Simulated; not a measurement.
# Moving the knobs of a GW run on P (puckered monolayer)

Aim: change settings of a G0W0 run on P (puckered monolayer) and see what moves.

Program: an electronic-structure code. Level of theory: G0W0 on PBEsol, plane waves, PAW. Results are calculated unless marked as measured.

## Step 1: The starting structure

The cell holds 4 atoms: 4 P. Cell: a = 4.444 Å, b = 3.283 Å, c = 27.400 Å, α = 90.0°, β = 90.0°, γ = 90.0°. Vacuum lies along c.

The structure was relaxed with PBEsol. The runs that relaxed it are not among those shown. The default PAW set here is soft_2. Its files were made with PBE. The Coulomb interaction is cut off across the vacuum.

## Step 2: The base run: 6×8×1 mesh, 486 empty bands, screening to 66 eV

Now the one-shot GW correction: screening in the RPA, then the self-energy of the levels asked for.

input.yaml

```yaml
crystal:
  lattice:
    - [4.44437393, 0.0, 0.0]
    - [0.0, 3.2826980345, 0.0]
    - [0.0, 0.0, 27.4]
  atoms:
    - { symbol: P, position: [0.0828742293, 0.0, 0.538556083] }
    - { symbol: P, position: [0.4171257707, 0.5, 0.538556083] }
    - { symbol: P, position: [0.5828742293, 0.5, 0.461443917] }
    - { symbol: P, position: [0.9171257707, 0.0, 0.461443917] }
  periodic: [true, true, false]
kpoints:
  mp_grid: { grid: [6, 8, 1] }
hamiltonian:
  xc: pbesol
scf:
  occupations: { method: fixed }
gw:
  n_empty_bands: 486
  ecut_chi: 66.0
  qp_bands: [v2, c2]
  qp_kpoints: band_edges
  screening: { model: contour_deformation }
```

Command:

```console
> dft run input.yaml --threads 2 --pin off --max-ram 92160MiB --backend cuda --events-out ev --progress --plain --runs-dir out --devices 1 --max-vram 13GiB  # rebuilt from the run's record
```

Numbers of over 12 decimals in the logs are rounded to 6 here.

The program printed:

```text
GPUs: using 1 of 1 available (devices: 1).
Engine: dft, x86_64-unknown-linux-gnu
Pseudopotentials: kind: paw
Pseudopotential: P, paw, valence charge 5, recommended cutoff 420 eV (normal), P.paw
Functional definition: PBEsol
  exchange = pbesol_x
  correlation = pbesol_c
device memory: the entry about to start is reckoned to put 1.5 GiB on a device that reports 62.1 GiB free (of which the cap on the GPU budget leaves the run 13.0 GiB)
GPU FFT provider: cuFFT
GPU libraries: cuBLAS 13.8.2, cuFFT 12.4.0, cuSOLVER 12.3.4
Crystal: 4 atoms, lattice volume = 399.753 Å³
Basis set: ecut = 420 eV, 7855 PW (Γ)
Bands: 14, of which v1, the nominal top of the filled ones, is band 10 counted from 1 (9 counted from 0)
Symmetry: 8 space group operations
Space group: Pmna (ITA 53), of the structure as read, at distance tolerance 7.4e-5 Å
k-points: 20 of 48
Non-local potential: P, projectors of the file, l = 0: 2, l = 1: 2, l = 2: 2
PAW form: soft (Blöchl's): semilocal exchange-correlation on the pseudo side does not see the compensation charge
PAW frozen core: P, regenerated for the run's functional, and the local potential with it (the file was generated under x = pbe(κ = 0.804, μ = 0.219515), c = pbe(β = 0.066725))
PAW one-centre angular grid: P, 110 points (default); XC on 64 Gauss nodes
Initial density: superposition of atomic densities (neutral atoms: chi_scale 0, normalization atom), corrected by the library's trained network
Initial wavefunctions: pseudopotential atomic-orbital guess
GPU buffer pool allocated for 138240 grid points (all kernels)
GPU transforms: local potential and band sums: pruned to the plane-wave sphere, on 30×24×192
Functional: x = pbesol(κ = 0.804, μ = 0.123457), c = pbesol(β = 0.046)
SCF iter   1: F=—  HF=-2959.927250 eV  |F-HF|=—  |Δ(HF+E_count)|=         —  Δρ=1.53e-3  dr2=1.08e-2  ethr=1.77e-3  ⟨swp⟩=7.4  Hψ=2114  notcnv=0  defer=38
preconditioner: auto → Resta (q_TF=auto, 1.656 Å⁻¹)  ε∞=1.9  [insulator: Δε(μ)=0.696 eV  Ē_g=8.836 eV  n_scr=28 (ndim 8)  ℏωp=8.3 eV  f_vac=0.757  ε∞_Penn≈1.9  vacuum switching on, ρ_ref=5.7e-3 e/Å³]
SCF iter   2: F=—  HF=-2959.925972 eV  |F-HF|=—  |Δ(HF+E_count)|=   1.28e-3  Δρ=6.66e-4  dr2=1.63e-3  ethr=5.38e-5  ⟨swp⟩=3.6  Hψ=889  notcnv=0  defer=40
SCF iter   3: F=—  HF=-2959.926050 eV  |F-HF|=—  |Δ(HF+E_count)|=   7.77e-5  Δρ=1.25e-4  dr2=6.21e-5  ethr=8.15e-6  ⟨swp⟩=2.9  Hψ=613  notcnv=0  defer=40
SCF iter   4: F=—  HF=-2959.926082 eV  |F-HF|=—  |Δ(HF+E_count)|=   3.23e-5  Δρ=3.46e-5  dr2=6.17e-6  ethr=3.11e-7  ⟨swp⟩=3.0  Hψ=582  notcnv=0  defer=40
SCF iter   5: F=—  HF=-2959.926086 eV  |F-HF|=—  |Δ(HF+E_count)|=   3.82e-6  Δρ=1.07e-5  dr2=3.85e-7  ethr=3.08e-8  ⟨swp⟩=3.2  Hψ=618  notcnv=0  defer=40
[...]
E_vxc        = -241.262184  (∫ρ·V_xc dr)
  E_paw        = -2216.508540  (= ΣΔE_a)
  E_vpaw       = -30.612788  (= ΣTr[D̂ρ^β])
  E_aug_tail   = 0.000012  (compensation charges beyond the density's cutoff)
  E_ewald      = 6177.427232
  E_core_change = 0.184384  (= ΣΔE_core)
  E_smearing   = -0.000000  (= −TS)
  E_closure    = -0.000000  (closes the sum)
  Σ components = -2959.926086   (vs F -2959.926086, Δ=0.00e0)
--- Band table (eV; the first three rows and the last of 20) ---
  k-point 0: bands = [... 6 lower, -8.4231, -6.8569, -6.7010, -4.9528, -4.2425, -3.4640, -2.2584, -1.5093]
  k-point 1: bands = [... 6 lower, -9.3344, -7.5661, -6.7632, -4.9936, -4.0607, -2.4823, -2.0221, -1.0070]
  k-point 2: bands = [... 6 lower, -9.0858, -7.9530, -6.6601, -5.4049, -3.7959, -3.5290, -1.7525, -1.3624]
  k-point 19: bands = [... 6 lower, -9.8504, -9.8504, -6.2393, -6.2393, -2.5980, -2.5980, -0.7758, -0.7758]
--- G₀W₀: contour deformation, 7 samples at zero and on the imaginary axis and 1 off it, 48 q-points, 486 empty bands' worth ---
  eigenvalues of the whole cell's RPA ε∞ on this k-mesh (on a slab, of 1 + 4πα/V) = 1.1588, 3.3042, 6.7482; static W/v taken at q = 0 is 0.433813
  gw.qp_kpoints: band_edges: 11 of 20 stored k-points solved, in 1 pass; an edge of the gap read off the rows below is read off those points alone
    valence top: of the k-points left out ik 11 came nearest to being solved in a further pass, in band 10 (counted from 1, as in the quasiparticle table): it holds the edge there only if its correction is more favourable than any solved in that band by at least 0.655 eV; those differ by 0.090 eV
    conduction bottom: of the k-points left out ik 8 came nearest to being solved in a further pass, in band 11 (counted from 1, as in the quasiparticle table): it holds the edge there only if its correction is more favourable than any solved in that band by at least 0.676 eV; those differ by 0.197 eV
  `?` marks the rows in doubt; gw_qp.tsv's column doubts and the gw_qp event give each row's grounds
    ik  band        ε_KS         Σx   Σc(E_QP)       V_xc       Z   E_QP_lin       E_QP  E_QP is
     0     9     -6.7010   -16.9232     1.6152   -15.0492  0.6841    -6.9675    -6.9597  root
     0    10     -4.9528   -14.9807     0.9998   -13.6798  0.6846    -5.2645    -5.2539  root
     0    11     -4.2425    -7.7764    -3.1734   -11.3790  0.6977    -3.7859    -3.8133  root
     0    12     -3.4640    -8.0159    -3.9666   -12.5302  0.6965    -2.8572    -2.9162  root
     1     9     -6.7632   -14.7911     1.9575   -12.4284  0.6565    -7.1948    -7.1685  root
     1    10     -4.9936   -15.4297     1.1255   -13.9978  0.6825    -5.3113    -5.3001  root
     1    11     -4.0607    -7.7268    -3.2712   -11.4381  0.6967    -3.5920    -3.6207  root
     1    12     -2.4823    -8.6962    -4.2371   -13.4983  0.6741    -1.8495    -1.9172  root
[...]
10    12     -3.0518    -9.4113    -4.0901   -14.1107  0.6927    -2.3521    -2.4425  root ?
[...]
19     9     -6.2393   -15.4447     1.8226   -13.2344  0.6654    -6.6486    -6.6270  root
    19    10     -6.2393   -15.4447     1.8226   -13.2344  0.6654    -6.6486    -6.6270  root
    19    11     -2.5980    -7.4271    -3.9656   -11.9006  0.6865    -2.0428    -2.0901  root
    19    12     -2.5980    -7.4271    -3.9656   -11.9006  0.6865    -2.0428    -2.0901  root
[key lines of the parts left out:]
SCF converged after 6 iterations
Free energy (F): -2959.926086 eV
Fermi energy:    -4.952811 eV
```

Wall time 35 s (1 × NVIDIA H100 80GB HBM3 (shared by 6 runs) with 2 threads of AMD EPYC 7R13 (Zen 3), shared host); peak memory 3.1 GiB.

The column dr2 measures how far the density is from self-consistency, as an energy; F and HF (Harris–Foulkes) agree once it is small.

This step gave:

| Property | Result |
| --- | --- |
| bands summed | 496 |
| plane waves in the screening matrix | 485 |
| q-points in the mesh | 48 |
| G0W0 gap on the mesh | 1.441 eV |
| k of the valence top | 0, 0, 0 |
| k of the conduction bottom | 0, 0, 0 |
| starting gap on the mesh | 0.7103 eV |
| Z at the valence top | 0.6846 |
| Z at the conduction bottom | 0.6977 |
| least direct G0W0 gap on the computed points | 1.441 eV |

The gap on the mesh goes from 0.71 eV to 1.44 eV, a correction of +0.73 eV. Between the two edge states, bare exchange in place of the xc potential would open the gap by 4.90 eV, and correlation takes back 4.17 eV.

## Step 3: Variant: frequency model

Changes to input.yaml since step 2:

```diff
@@ -22,2 +22,2 @@
   qp_kpoints: band_edges
-  screening: { model: contour_deformation }
+  screening: { model: godby_needs }
```

The program printed:

```text
GPUs: using 1 of 1 available (devices: 1).
[...]
GPU FFT provider: cuFFT
GPU libraries: cuBLAS 13.8.2, cuFFT 12.4.0, cuSOLVER 12.3.4
Crystal: 4 atoms, lattice volume = 399.753 Å³
Basis set: ecut = 420 eV, 7855 PW (Γ)
Bands: 14, of which v1, the nominal top of the filled ones, is band 10 counted from 1 (9 counted from 0)
[... 1 set-up line left out ...]
[...]
k-points: 20 of 48
[...]
GPU buffer pool allocated for 138240 grid points (all kernels)
[...]
SCF iter   1: F=—  HF=-2959.927250 eV  |F-HF|=—  |Δ(HF+E_count)|=         —  Δρ=1.53e-3  dr2=1.08e-2  ethr=1.77e-3  ⟨swp⟩=7.4  Hψ=2114  notcnv=0  defer=38
[...]
SCF iter   6: F=-2959.926086 eV  HF=-2959.926086 eV  |F-HF|=2.10e-8  |Δ(HF+E_count)|=   5.52e-7  Δρ=1.69e-6  dr2=1.15e-8  ethr=5.00e-10  ⟨swp⟩=10.9  Hψ=1809  notcnv=0
SCF 1 converged in 6 iterations: F = -2959.926086 eV  dr2 = 1.15e-8
[...]
NSCF: frozen V_eff on 20 k-points, pencils in batches of 32, up to order 56
[...]
NSCF: frozen V_eff on 20 k-points
G₀W₀ screening: q 1/20
[... further progress lines ...]
SCF converged after 6 iterations
Free energy (F): -2959.926086 eV
[...]
Internal energy: -2959.926086 eV  (E = F + TS)
E sigma→0 (E₀):  -2959.926086 eV
Fermi energy:    -4.952811 eV
[...]
--- Band table (eV; the first three rows and the last of 20) ---
  k-point 0: bands = [... 6 lower, -8.4231, -6.8569, -6.7010, -4.9528, -4.2425, -3.4640, -2.2584, -1.5093]
  k-point 1: bands = [... 6 lower, -9.3344, -7.5661, -6.7632, -4.9936, -4.0607, -2.4823, -2.0221, -1.0070]
  k-point 2: bands = [... 6 lower, -9.0858, -7.9530, -6.6601, -5.4049, -3.7959, -3.5290, -1.7525, -1.3624]
  k-point 19: bands = [... 6 lower, -9.8504, -9.8504, -6.2393, -6.2393, -2.5980, -2.5980, -0.7758, -0.7758]
--- G₀W₀: ω_p = 20.7451 eV, 48 q-points, 486 empty bands' worth ---
[...]
GN-PPA: 2335186/11384699 pairs with Re ω̃² < 0 across q-mesh
[...]
0     9     -6.7010   -16.9232     1.6119   -15.0492  0.7491    -6.9637    -6.9630  root
     0    10     -4.9528   -14.9807     0.9732   -13.6798  0.7470    -5.2816    -5.2804  root
     0    11     -4.2425    -7.7764    -3.1153   -11.3790  0.7610    -3.7525    -3.7552  root
     0    12     -3.4640    -8.0159    -3.8656   -12.5302  0.7619    -2.8104    -2.8154  root
     1     9     -6.7632   -14.7911     1.8584   -12.4284  0.7389    -7.2725    -7.2675  root
     1    10     -4.9936   -15.4297     1.0992   -13.9978  0.7450    -5.3276    -5.3263  root
     1    11     -4.0607    -7.7268    -3.2103   -11.4381  0.7605    -3.5567    -3.5597  root
     1    12     -2.4823    -8.6962    -4.0950   -13.4983  0.7474    -1.7696    -1.7752  root
[...]
19     9     -6.2393   -15.4447     1.7585   -13.2344  0.7361    -6.6939    -6.6910  root
    19    10     -6.2393   -15.4447     1.7585   -13.2344  0.7361    -6.6939    -6.6910  root
    19    11     -2.5980    -7.4271    -3.8671   -11.9006  0.7577    -1.9866    -1.9916  root
    19    12     -2.5980    -7.4271    -3.8671   -11.9006  0.7577    -1.9866    -1.9916  root
```

It took 51 s on 1 × NVIDIA H100 80GB HBM3 (shared by 6 runs) with 2 threads; peak memory 3.5 GiB; 83 s of CPU time.

The G0W0 gap on the mesh is 1.525 eV.

Against the base:

```
        setting                 base       variant
frequency model  contour deformation  plasmon pole
```

```csv
quantity,variant,base
starting gap on the mesh,0.710,0.710
G0W0 gap on the mesh,1.525,1.441
least direct G0W0 gap on the computed points,1.525,1.441
Z at the valence top,0.747,0.685
Z at the conduction bottom,0.761,0.698
```

## Step 4: Outcome

| Item | Value |
| --- | --- |
| base | 1.44 eV, 35 s |
| frequency model | 1.53 eV, 51 s |

Frequency model: the gap moves by +0.08 eV. All runs here use a coarse mesh and modest cutoffs; they test settings and are not final values. The mesh in the plane is coarse for a sheet; gap and any exciton binding can still move on denser ones.

[Paths, hosts, dates, memory and timing lines, banners, echoed tables and standing remarks are left out of the program output.]

[Logs are printed without paths, hosts, clocks, repeated set-up lines and the standing remarks that a program may print on its own settings, such as how far it seeks lower states.]

[Runs of the session that timed out or met a known fault of the program may be left out.]

[Cells called generated may have been cut or substituted from an entry of the Crystallography Open Database or the Materials Project.]

[Hosts, paths, dates, database ids (printed as entryN), source tags and the programs' standing remarks are cut or masked in the printed files.]
